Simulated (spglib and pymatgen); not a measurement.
YbCuSb structure problem

```cif
data_Cu2Sb2Yb2
_chemical_formula_sum 'Yb2 Cu2 Sb2'
_space_group_name_H-M_alt 'P 1'
_space_group_IT_number 1
_cell_length_a 4.50665
_cell_length_b 4.50665
_cell_length_c 7.45499
_cell_angle_alpha 90.000
_cell_angle_beta 90.000
_cell_angle_gamma 120.000
loop_
_space_group_symop_operation_xyz
  'x, y, z'
loop_
_atom_site_label
_atom_site_type_symbol
_atom_site_fract_x
_atom_site_fract_y
_atom_site_fract_z
_atom_site_occupancy
Yb1 Yb 0.00000 0.00000 0.26519 1
Yb2 Yb 0.00000 0.00000 0.76519 1
Cu1 Cu 0.66667 0.33333 0.44767 1
Cu2 Cu 0.33333 0.66667 0.94767 1
Sb1 Sb 0.33333 0.66667 0.53614 1
Sb2 Sb 0.66667 0.33333 0.03614 1
```

Task: Determine the space group and list the independent atoms.

Result: Hexagonal, point group 6mm, Pearson symbol hP6; the primitive cell holds 6 atoms. Sites, in one of the equivalent choices of origin:

Space group P6₃mc (No. 186); a = 4.507 Å, b = 4.507 Å, c = 7.455 Å, α = 90.00°, β = 90.00°, γ = 120.00°

```tsv
atom	site	symmetry	x	y	z
Yb	2a	3m.	0.0000	0.0000	0.2652
Cu	2b	3m.	0.6667	0.3333	0.4477
Sb	2b	3m.	0.6667	0.3333	0.0361
```

Structure: Materials Project mp-11701, relaxed with DFT. By spglib and pymatgen, symprec 0.01 Å.
